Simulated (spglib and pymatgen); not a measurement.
## Cs6Cr2O7 in P2₁/c

Space group P2₁/c (No. 14); a = 7.246 Å, b = 9.819 Å, c = 12.170 Å, α = 90.00°, β = 125.63°, γ = 90.00°

| atom | site | symmetry | x | y | z |
|---|---|---|---|---|---|
| Cs | 4e | 1 | 0.0972 | 0.2144 | 0.2199 |
| Cs | 4e | 1 | 0.2968 | 0.5265 | 0.0493 |
| Cs | 4e | 1 | 0.4581 | 0.1452 | 0.0844 |
| Cr | 4e | 1 | 0.1730 | 0.8664 | 0.1277 |
| O | 2a | -1 | 0.0000 | 0.0000 | 0.0000 |
| O | 4e | 1 | 0.7668 | 0.4166 | 0.2158 |
| O | 4e | 1 | 0.0029 | 0.7183 | 0.0696 |
| O | 4e | 1 | 0.5764 | 0.3389 | 0.3618 |

Problem. Do the factor-group analysis of the Γ-point phonons.

Solution. Point group 2/m, 30 atoms in the primitive cell, 90 modes. Γ = 21Ag + 21Bg + 24Au + 24Bu. Acoustic: Au + 2Bu. IR active: 23Au + 22Bu. Raman active: 21Ag + 21Bg. Silent: none. (Labels as in phonopy's character tables, standard setting.)

Structure: Materials Project mp-1193081, relaxed with DFT. (spglib and pymatgen; tolerance 0.01 Å.)
